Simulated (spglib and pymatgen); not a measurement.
# Cs2NaTiF6: a form to analyse

A powder of Cs2NaTiF6 is trigonal.

Simulated powder pattern, Cu Kα1, λ = 1.54056 Å (kinematic, ideal powder, no thermal factors, no anomalous dispersion; the 18 strongest lines at most, above 1 %, up to 2θ = 90°):

| 2θ (°) | I/Imax (%) |
|---|---|
| 16.96 | 11 |
| 19.75 | 22 |
| 23.70 | 47 |
| 27.78 | 100 |
| 28.36 | 69 |
| 34.31 | 26 |
| 35.28 | 15 |
| 36.83 | 43 |
| 40.12 | 50 |
| 44.64 | 11 |
| 45.49 | 11 |
| 46.75 | 11 |
| 49.13 | 19 |
| 49.50 | 29 |
| 57.38 | 25 |
| 61.24 | 11 |
| 65.22 | 14 |
| 78.85 | 11 |

Question: What lattice and cell parameters give these lines?

Answer: Centring P, a = 6.418 Å, b = 6.418 Å, c = 15.250 Å, α = 90.00°, β = 90.00°, γ = 120.00°. Lines: 16.96° (1 0 -1 1)+(0 1 -1 1), 19.75° (0 1 -1 2)+(1 0 -1 2), 23.70° (1 0 -1 3)+(0 1 -1 3), 27.78° (1 1 -2 0), 28.36° (0 1 -1 4)+(1 0 -1 4), 34.31° (2 0 -2 2)+(0 2 -2 2), 35.28° (0006), 36.83° (0 2 -2 3)+(2 0 -2 3), 40.12° (2 0 -2 4)+(0 2 -2 4), 44.64° (1 0 -1 7)+(0 1 -1 7), 45.49° (1 1 -2 6), 46.75° (2 1 -3 3)+(1 2 -3 3), 49.13° (3 0 -3 0), 49.50° (1 2 -3 4)+(2 1 -3 4), 57.38° (2 2 -4 0), 61.24° (2 1 -3 7)+(1 2 -3 7), 65.22° (3 1 -4 4)+(1 3 -4 4), 78.85° (4 1 -5 0). The structure behind the pattern has space group P-3m1 (No. 164); the lines alone need not fix it.

Coordinates from mp-562050 of the Materials Project (computed, not measured). Worked out with spglib and pymatgen to 0.01 Å.
